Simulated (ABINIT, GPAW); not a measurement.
A GPAW input for a self-consistent single point of CdPd (P1, 2 atoms in the cell) (DFT LDA (Perdew-Wang 92), plane waves, GPAW PAW datasets LDA (gpaw-data 1.0.1)):

```python
from ase import Atoms
from ase.units import GPa
from gpaw import GPAW

atoms = Atoms(['Cd', 'Pd'],
              cell=[[2.976515, 0.000000, 0.000000],
                    [0.000000, 2.976515, 0.000000],
                    [0.000000, 0.000000, 3.619620]],
              scaled_positions=[[-0.010896, 0.008401, -0.000420],
                                [0.510896, 0.491599, 0.500420]],
              pbc=True)

calc = GPAW(mode={'name': 'pw', 'ecut': 550},
            xc='LDA',
            kpts={'size': (9, 9, 8), 'gamma': True},
            occupations={'name': 'fermi-dirac', 'width': 0.1},
            nbands=-6,
            convergence={'density': 1e-05},
            symmetry={'symmorphic': False, 'tolerance': 0.0005},
            maxiter=120,
            txt='-')

atoms.calc = calc

energy = atoms.get_potential_energy()
print('Energy (eV):', round(energy, 6))
forces = atoms.get_forces()
print('Forces (eV/Ang):')
print(forces.round(5))
stress = atoms.get_stress()
print('Stress (GPa, Voigt):', (stress / GPa).round(4))
```

Translate this input to ABINIT.

This is the input that was run; spellings and numerical settings could be chosen otherwise.

```
# CdPd, JTH v2.0 LDA PAW
pp_dirpath "./"
pseudos "Cd.LDA_PW-JTH.xml, Pd.LDA_PW-JTH.xml"
acell 5.6247981558 5.6247981558 6.8400904752
rprim
         1.0000000000    0.0000000000    0.0000000000
         0.0000000000    1.0000000000    0.0000000000
         0.0000000000    0.0000000000    1.0000000000
natom 2
ntypat 2
znucl 48 46
typat 1 2
xred
         0.9891040000    0.0084010000    0.9995800000
         0.5108960000    0.4915990000    0.5004200000
ecut 24 Ha
pawecutdg 48 Ha
pawxcdev 0
ixc 7
occopt 3
tsmear 0.1 eV
nband 21
kptopt 1
ngkpt 9 9 8
nshiftk 1
shiftk 0 0 0
nstep 80
tolvrs 1.0e-10
prtwf 0
prtden 0
prtvol 1
```

Basis settings and potentials, where a program has them, do not carry over. This input uses DFT, LDA (PW92), plane waves, PAW (JTH v2.0 LDA PAW). LDA parametrisations can differ slightly between programs.

The starting cell comes from a database of computed structures (which also holds hypothetical and non-ambient phases and stackings), without a prior relaxation at this level. Its atoms were displaced at random from the sites of space group no. 123. For this run, on top of that: lattice scaled by 0.98.
